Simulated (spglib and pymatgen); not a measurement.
Simulated powder pattern, Cu Kα, λ = 1.54184 Å (kinematic, ideal powder, no thermal factors, no anomalous dispersion; the 14 strongest lines at most, above 1 %, up to 2θ = 90°):

```
2θ (°)  I/Imax (%)
------  ----------
18.46           89
22.54           32
25.40           48
26.56           32
29.59           80
29.90           60
32.92          100
34.05           77
34.79           86
41.63           43
43.60           57
46.52           35
48.65           43
51.38           47
```

Question: Which structure gives this pattern?
A. Ag2NClO3, Pnma (No. 62), a = 6.6639 Å, b = 5.1505 Å, c = 12.9549 Å, α = β = γ = 90.00°
B. Ag2BrNO3, Pnma (No. 62), a = 6.9057 Å, b = 5.1569 Å, c = 13.2608 Å, α = β = γ = 90.00°
C. CsAg(NO3)2, C2/m (No. 12), a = 20.8480 Å, b = 5.7619 Å, c = 5.5917 Å, α = γ = 90.00°, β = 93.29°
D. AgPbBrO, P4/nmm, origin choice 1 (No. 129), a = b = 4.0272 Å, c = 14.2419 Å, α = β = γ = 90.00°

Answer: B, Ag2BrNO3, Pnma (No. 62), a = 6.9057 Å, b = 5.1569 Å, c = 13.2608 Å, α = β = γ = 90.00°

Other candidates: CsAg(NO3)2, DFT-relaxed, Materials Project mp-558217; Ag2NClO3, DFT-relaxed, Materials Project mp-557303; AgPbBrO, DFT-relaxed, Materials Project mp-559470.

Coordinates from mp-556345 of the Materials Project (computed, not measured). Worked out with spglib and pymatgen to 0.01 Å.
